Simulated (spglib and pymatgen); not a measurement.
A powder of K(Nb3S4)2 is trigonal.

Simulated powder pattern, Cu Kα, λ = 1.54184 Å (kinematic, ideal powder, no thermal factors, no anomalous dispersion; the 18 strongest lines at most, above 1 %, up to 2θ = 90°):

| 2θ (°) | I/Imax (%) |
|---|---|
| 10.49 | 94 |
| 21.08 | 29 |
| 28.00 | 30 |
| 28.21 | 33 |
| 33.79 | 12 |
| 38.50 | 42 |
| 38.66 | 100 |
| 41.63 | 16 |
| 45.79 | 34 |
| 49.55 | 27 |
| 53.72 | 11 |
| 54.54 | 8.5 |
| 61.22 | 7.6 |
| 61.66 | 6.9 |
| 64.56 | 15 |
| 68.02 | 13 |
| 76.08 | 12 |
| 85.51 | 20 |

**Question.** Index the lines and give the lattice centring and cell parameters.

**Answer.** Centring P, a = 9.7340 Å, b = 9.7340 Å, c = 3.4128 Å, α = 90.00°, β = 90.00°, γ = 120.00°. Lines: 10.49° (1 0 -1 0), 21.08° (2 0 -2 0), 28.00° (2 1 -3 0)+(1 2 -3 0), 28.21° (0 1 -1 1)+(1 0 -1 1), 33.79° (0 2 -2 1)+(2 0 -2 1), 38.50° (1 3 -4 0)+(3 1 -4 0), 38.66° (3 -1 -2 1)+(1 2 -3 1), 41.63° (0 3 -3 1)+(3 0 -3 1), 45.79° (2 2 -4 1)+(4 -2 -2 1), 49.55° (4 1 -5 0)+(1 4 -5 0), 53.72° (0002), 54.54° (5 -2 -3 1)+(2 3 -5 1), 61.22° (1 5 -6 0)+(5 1 -6 0), 61.66° (3 -1 -2 2)+(1 2 -3 2), 64.56° (2 4 -6 1)+(6 -2 -4 1), 68.02° (4 -1 -3 2)+(1 3 -4 2), 76.08° (5 -4 -1 2)+(4 1 -5 2), 85.51° (8 -5 -3 1)+(5 3 -8 1). The structure behind the pattern has space group P-3 (No. 147); the lines alone need not fix it.

Coordinates from mp-1223960 of the Materials Project (computed, not measured). By spglib and pymatgen, symprec 0.01 Å.
